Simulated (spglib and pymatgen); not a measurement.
Pr(FeP3)4 structure problem

Input:

```
CELL_PARAMETERS angstrom
     -3.89317     3.89317     3.89317
      3.89317    -3.89317     3.89317
      3.89317     3.89317    -3.89317
ATOMIC_POSITIONS crystal
  Pr 0.00000 0.00000 0.00000
  Fe 0.50000 0.00000 0.00000
  Fe 0.00000 0.50000 0.00000
  Fe 0.50000 0.50000 0.50000
  Fe 0.00000 0.00000 0.50000
  P  0.15094 0.79698 0.64604
  P  0.84906 0.20302 0.35396
  P  0.15094 0.50490 0.35396
  P  0.84906 0.49510 0.64604
  P  0.64604 0.15094 0.79698
  P  0.35396 0.84906 0.20302
  P  0.35396 0.15094 0.50490
  P  0.64604 0.84906 0.49510
  P  0.79698 0.64604 0.15094
  P  0.20302 0.35396 0.84906
  P  0.50490 0.35396 0.15094
  P  0.49510 0.64604 0.84906
```

### Question
Determine the space group and list the independent atoms.

### Answer
Cubic, point group m-3, Pearson symbol cI34; the primitive cell holds 17 atoms. Sites, in one of the equivalent choices of origin:

Space group Im-3 (No. 204); a = 7.786 Å, b = 7.786 Å, c = 7.786 Å, α = 90.00°, β = 90.00°, γ = 90.00°

```
atom  site  symmetry       x       y       z
----  ----  --------  ------  ------  ------
Pr      2a      m-3.  0.0000  0.0000  0.0000
Fe      8c      .-3.  0.2500  0.2500  0.2500
P      24g       m..  0.0000  0.1509  0.3540
```

The structure is the DFT-relaxed one (GGA, GGA+U or r2SCAN) of Materials Project entry mp-16430. (spglib and pymatgen; tolerance 0.01 Å.)
